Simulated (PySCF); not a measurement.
Isomers of C3H4O. Gas-phase values, no solvent. One relaxed conformer stands for each flexible species; it need not be the lowest. Strings in code marks are SMILES.

Level of theory: M06-2X/def2-TZVP (PySCF 2.14.0). All candidates: neutral, multiplicity 1. Excitations are Tamm–Dancoff values on a coarser integration grid. The basis has no diffuse functions, so Rydberg states are missing or too high.

```
Property               Result
-------------------  --------
S1 excitation (TDA)   5.98 eV
HOMO–LUMO gap         9.86 eV
HOMO                 -8.90 eV
```

Task: Name which member has these values.
(A) `OC1C=C1` (H–O–C–C torsion 97°)
(B) `C1[C@@H]2O[C@H]12`
(C) `C=C=CO`
(D) `CC=C=O`

Result: A, `OC1C=C1` (H–O–C–C torsion 97°). The others give `CC=C=O`: 3.53 eV, 8.09 eV, -7.82 eV; `C=C=CO`: 4.55 eV, 8.50 eV, -7.94 eV; `C1[C@@H]2O[C@H]12`: 6.97 eV, 10.64 eV, -8.07 eV
